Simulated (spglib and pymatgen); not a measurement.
**Na(WO3)9 structure problem**

This cell was written in a non-standard basis with a shifted origin.

```xyz
37
Lattice="-4.6711 8.0906 0.0000 4.6711 -2.6969 13.2094 0.0000 5.3937 -6.6047" Properties=species:S:1:pos:R:3 pbc="T T T"
Na     2.7188    -0.3225    10.2703
O      1.1796     5.0688     5.8392
O      0.3599     3.7083    -2.9359
O      0.3832     1.0259     3.6655
O     -1.1793     6.4183    -0.7371
O      1.9471     1.0092     8.0966
O      3.4905     3.7395     5.8392
O     -1.1849     3.7085    -0.7656
O      0.4066     3.7374     3.6622
O     -0.3927     2.3763     1.4602
O      2.7179     2.4019     3.6689
O     -1.1709     6.4183     5.8709
O     -1.1741     9.1198     5.8709
O     -0.3969     7.7627     1.4635
O     -2.7348     6.4237     1.4635
O     -1.1699     9.1125    -0.7371
O     -2.7338     9.1179    -5.1445
O      0.3832     3.7228    10.2703
O      1.9513     3.7371     1.4919
O      1.9406     3.7196     8.0649
O      1.1591     5.0694    -0.7338
O      0.4075     6.4067     3.6689
O     -0.4132     7.7706     8.0966
O      2.7197     2.3469    10.2669
O     -3.5078     7.7735    -0.7371
O     -1.9523     5.0713     3.6655
O      0.3589     6.4326    10.2669
O     -2.7254     9.1179     1.4635
W      2.7188    -0.3225     6.9369
W     -3.4985    10.4812    -4.0468
W     -0.4039     5.0888    -1.8315
W     -0.4062     5.0551     4.7732
W      1.1703     2.3569     2.5579
W      2.7188     5.0713     6.9989
W     -0.3758    10.4637     4.7732
W      1.1423     2.3757     9.1626
W     -1.9523     7.7681     0.3632
```

Problem. What is the symmetry of this crystal? Give space group, standard cell and sites.

Solution. Trigonal, point group -3, Pearson symbol hR37; the primitive cell holds 37 atoms. Sites, in one of the equivalent choices of origin:

Space group R-3, hexagonal axes (No. 148); a = b = 9.3423 Å, c = 19.8141 Å, α = β = 90.00°, γ = 120.00°

| atom | site | symmetry | x | y | z |
|---|---|---|---|---|---|
| Na | 3a | -3. | 0.0000 | 0.0000 | 0.0000 |
| W | 3b | -3. | 0.0000 | 0.0000 | 0.5000 |
| W | 18f | 1 | 0.0022 | 0.3353 | 0.2774 |
| W | 6c | 3. | 0.0000 | 0.0000 | 0.1682 |
| O | 18f | 1 | 0.0007 | 0.1668 | 0.5555 |
| O | 18f | 1 | 0.3299 | 0.1649 | 0.0002 |
| O | 9e | -1 | 0.0000 | 0.5000 | 0.0000 |
| O | 18f | 1 | 0.1671 | 0.0002 | 0.2220 |
| O | 18f | 1 | 0.1646 | 0.1649 | 0.1097 |

Structure: Materials Project mp-756681, relaxed with DFT. Worked out with spglib and pymatgen to 0.01 Å.
